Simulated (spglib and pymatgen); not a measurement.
This cell was written in a non-standard basis with a shifted origin.

```yaml
crystal:
  lattice:
    - [-3.97130, 3.97130, 0.00000]
    - [-3.97130, -3.97130, 0.00000]
    - [0.00000, 3.97130, 3.97130]
  atoms:
    - { symbol: Fe, position: [0.05976, 0.36920, 0.55704] }
    - { symbol: O, position: [0.31184, 0.11712, 0.05288] }
    - { symbol: O, position: [0.31184, 0.62128, 0.55704] }
    - { symbol: O, position: [0.80768, 0.11712, 0.55704] }
    - { symbol: O, position: [0.80768, 0.62128, 0.06120] }
    - { symbol: O, position: [0.31184, 0.11712, 0.55704] }
    - { symbol: O, position: [0.80768, 0.62128, 0.55704] }
    - { symbol: Ru, position: [0.55976, 0.86920, 0.55704] }
    - { symbol: Sr, position: [0.30976, 0.61920, 0.05704] }
    - { symbol: Sr, position: [0.80976, 0.11920, 0.05704] }
```

Problem. What is the symmetry of this crystal? Give space group, standard cell and sites.

Solution. Cubic, point group m-3m, Pearson symbol cF40; the primitive cell holds 10 atoms. Sites, in one of the equivalent choices of origin:

Space group Fm-3m (No. 225); a = b = c = 7.943 Å, α = β = γ = 90.00°

| atom | site | symmetry | x | y | z |
|---|---|---|---|---|---|
| Sr | 8c | -43m | 0.2500 | 0.2500 | 0.2500 |
| Fe | 4a | m-3m | 0.0000 | 0.0000 | 0.0000 |
| Ru | 4b | m-3m | 0.5000 | 0.5000 | 0.5000 |
| O | 24e | 4m.m | 0.0000 | 0.0000 | 0.2521 |

Structure: Materials Project mp-1218831, relaxed with DFT. Analysis: spglib and pymatgen, 0.01 Å.
